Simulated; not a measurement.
BF2, SMILES `F[B-]F` (excited triplet) (charge -1, multiplicity 3). This triplet is an excited state, 2.03 eV above the relaxed singlet at the level frozen-core CCSD(T)/aug-cc-pVTZ // B3LYP-D3(BJ)/def2-TZVPD.

Cartesian coordinates (Å):
```xyz
3

F     -1.1888    -0.2473     0.0000
B     -0.0003     0.4930     0.0000
F      1.1892    -0.2456     0.0000
```
Charge -1, spin multiplicity 3.

**Question.** Give the natural occupations of the active orbitals, the CASSCF energy and the corrected energy for frozen-core fic-MRCISD+Q@CASSCF(14e,10o)/aug-cc-pVTZ // B3LYP-D3(BJ)/def2-TZVPD run with an electronic-structure code.

**Answer.** 
```yaml
natural_occupations: 2.00, 2.00, 2.00, 2.00, 1.99, 1.98, 1.00, 1.00, 0.02, 0.02
CASSCF energy: -223.7048 Ha
corrected_energy: -224.2637 Ha
weight_of_the_reference: 0.916
```
